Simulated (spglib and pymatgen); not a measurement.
**CrClO in Pmmn**

Space group Pmmn, origin choice 1 (No. 59); a = 3.190 Å, b = 3.867 Å, c = 7.952 Å, α = β = γ = 90.00°

| atom | site | symmetry | x | y | z |
|---|---|---|---|---|---|
| Cr | 2a | mm2 | 0.0000 | 0.0000 | 0.1060 |
| Cl | 2b | mm2 | 0.5000 | 0.0000 | 0.3186 |
| O | 2b | mm2 | 0.0000 | 0.5000 | 0.0522 |

### Question
Generate every atomic position in the conventional cell.

### Answer
6 atoms, in fractional coordinates:

```csv
atom,x,y,z
Cr,0.0000,0.0000,0.1060
Cr,0.5000,0.5000,0.8940
Cl,0.0000,0.5000,0.6814
Cl,0.5000,0.0000,0.3186
O,0.0000,0.5000,0.0522
O,0.5000,0.0000,0.9478
```

Coordinates from mp-22946 of the Materials Project (computed, not measured). By spglib and pymatgen, symprec 0.01 Å.
